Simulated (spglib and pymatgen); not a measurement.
Space group F-43m (No. 216); a = b = c = 8.387 Å, α = β = γ = 90.00°

```
atom  site  symmetry       x       y       z
----  ----  --------  ------  ------  ------
K       4c      -43m  0.2500  0.2500  0.2500
Sr      4d      -43m  0.7500  0.7500  0.7500
Y       4b      -43m  0.5000  0.5000  0.5000
W       4a      -43m  0.0000  0.0000  0.0000
O      24f      2.mm  0.0000  0.0000  0.2328
```

Task: Treat the ions as point charges K +1, Sr +2, Y +3, W +6, O -2: what are the Madelung potentials and the lattice sum per formula unit?

Result: Ewald energy -396.97 eV per KSrYWO6 (-38302 kJ/mol). Potentials: K (4c) -11.95 V, Sr (4d) -17.95 V, Y (4b) -32.98 V, W (4a) -59.85 V, O (24f) 24.00 V (zero of potential: the cell average). This is the point-charge term alone, without repulsion, polarisation or covalency.

The structure is the DFT-relaxed one (GGA, GGA+U or r2SCAN) of Materials Project entry mp-1516583. (spglib and pymatgen; tolerance 0.01 Å.)
